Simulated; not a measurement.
Gas-phase reaction in SMILES: O[Si](O)(O)Br + H+ -> O[Si](O)([OH2+])Br
Structures are relaxed separately at B3LYP-D3(BJ)/def2-TZVP, one conformer each, not searched for the lowest. Frequencies are from the program.

Wanted: proton affinity (enthalpy at 298 K, with B3LYP-D3(BJ) rigid-rotor harmonic-oscillator terms), positive where the reaction releases energy, in kcal/mol. Valence correlation only, unless marked. No spin-orbit coupling. Frozen are the shells of the preceding noble gas and the d and f shells that filled before the atom's block. No relativistic terms. CBS(X,Y): correlation extrapolated as X^-3; Hartree-Fock from the larger set. [CCSD(T)-MP2]/basis is that difference in the basis named.

```csv
level,program,proton affinity (kcal/mol)
HF/def2-QZVPP,unnamed code,181.8
PBE/def2-TZVPD,unnamed code,179.5
```

### Question
What does RI-MP2/CBS(def2-TZVPP,def2-QZVPP)+[CCSD(T)-MP2]/def2-TZVPP give?

### Answer
179.8 kcal/mol
